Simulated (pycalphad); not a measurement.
An equivalent pycalphad script:

```python
from pycalphad import Database, equilibrium, calculate, variables as v
import numpy as np
db = Database('COST507.tdb')
comps = ['ZN', 'CR', 'VA']
phases = ['BCC_A2', 'CRZN13', 'CRZN17', 'HCP_ZN', 'LIQUID']
eq = equilibrium(db, comps, phases, {v.X('CR'): 0.201, v.T: np.arange(1450, 349, -40), v.P: 101325, v.N: 1}, output=['HM', 'SM'])
```

Computed with pycalphad from the COST 507 light-alloy database (1999), at 1 atm. No gas phase is included, though pure Zn would boil below 1450 K. These are 1990s assessments: newer ones move some temperatures and phases. Phase fractions are per mole of atoms. Kinetics are ignored, which matters at the lower temperatures.

Results at three of the temperatures:

```
T = 1450.00 K, P = 101325 Pa, N = 1 mol of atoms
G = -94701 J/mol, H = 47496 J/mol, S = 98.07 J/(mol K)  (SER reference)
chemical potentials (J/mol): Zn -102185, Cr -64950
phase             fraction      x(Zn)      x(Cr)
LIQUID              0.9707     0.8231     0.1769
BCC_A2              0.0293   3.13e-05     1.0000
```

```
T = 1370.00 K, P = 101325 Pa, N = 1 mol of atoms
G = -86994 J/mol, H = 42706 J/mol, S = 94.67 J/(mol K)  (SER reference)
chemical potentials (J/mol): Zn -93910, Cr -59503
phase             fraction      x(Zn)      x(Cr)
LIQUID              0.9139     0.8742     0.1258
BCC_A2              0.0861   3.31e-05     1.0000
```

```
T = 1290.00 K, P = 101325 Pa, N = 1 mol of atoms
G = -79544 J/mol, H = 38645 J/mol, S = 91.62 J/(mol K)  (SER reference)
chemical potentials (J/mol): Zn -85911, Cr -54235
phase             fraction      x(Zn)      x(Cr)
LIQUID              0.8773     0.9107     0.0893
BCC_A2              0.1227   3.49e-05     1.0000
```

Changes of the phase set, refined by bisection:

| T (K) | phases above | phases below |
|---|---|---|
| 762 ± 2 | bcc + liquid | bcc + CRZN13 |

Database names, with the compositions (at.%) that they take in these runs: CRZN13: Zn 93 Cr 7. BCC_A2 is bcc.
